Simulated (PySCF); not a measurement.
Gas-phase reaction: SiH4 + 2 C3H8 ⇌ H3SiCCH + 4 CH4

Method: PySCF energies plus ideal-gas RRHO corrections (1 bar). † marks an energy on the PBE0/def2-TZVP geometry and frequencies; other levels use their own. CCSD(T) freezes the core. 6-31G* has spherical d functions here. All species are closed-shell singlets. B3LYP is the form with VWN-RPA correlation. CCSD(T) isn't extrapolated to the basis-set limit; its ΔH°(298 K) is 149.8 kJ in def2-SVP and 120.0 kJ in def2-TZVPP. The harmonic model lacks anharmonicity and excited electronic states, which grow with temperature; levels with a mode under 35 cm⁻¹ are left out. Internal rotation in C3H8 is treated as a harmonic vibration of one conformer, which makes the entropy rough.

```
level                ΔE electronic, kJ  ΔH°(298 K), kJ  ΔS°(298 K), J/K  ΔG°(2500 K), kJ
-------------------  -----------------  --------------  ---------------  ---------------
B3LYP/6-31G*                       157             133              272             -520
B3LYP/def2-TZVP†                   120              95              271             -558
BLYP/def2-TZVP†                     88              63              271             -590
CCSD(T)/def2-SVP†                  175             150              271             -503
CCSD(T)/def2-TZVPP†                145             120              271             -533
M06-2X/def2-TZVP†                  153             128              271             -525
PBE/def2-SVP                       197             174              272             -479
PBE0/def2-QZVP†                    176             151              271             -502
```
ΔH° is lowest at BLYP/def2-TZVP† and highest at PBE/def2-SVP. No reference value is set beside these.
